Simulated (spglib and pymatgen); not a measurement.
Space group Pm-3m (No. 221); a = b = c = 4.2118 Å, α = β = γ = 90.00°

```json
[
 {"atom": "Er", "site": "1a", "symmetry": "m-3m", "x": "0.0000", "y": "0.0000", "z": "0.0000"},
 {"atom": "Ga", "site": "3c", "symmetry": "4/mm.m", "x": "0.0000", "y": "0.5000", "z": "0.5000"}
]
```

Q: How many optical modes are there at Γ, of which symmetry, and which show in IR and Raman spectra?

A: Point group m-3m, 4 atoms in the primitive cell, 12 modes. Γ = 3T1u + T2u. Acoustic: T1u. IR active: 2T1u. Raman active: none. Silent: T2u. (Labels as in phonopy's character tables, standard setting.)

Q: Can this crystal be polar, piezoelectric or chiral, and how many independent tensor components has it?

A: 
- Point group: m-3m
- Centre of inversion: yes
- Chiral (Sohncke) group: no
- Spontaneous polarisation: forbidden
- Dielectric tensor: 1 independent; non-zero ε11, ε22, ε33
- Piezoelectric tensor: all zero
- Elastic tensor: 3 independent; non-zero C11, C12, C13, C22, C23, C33, C44, C55, C66

(Cartesian frame: a along x, b in the xy plane; Voigt indices.)

Structure: Materials Project mp-398, relaxed with DFT. Analysis: spglib and pymatgen, 0.01 Å.
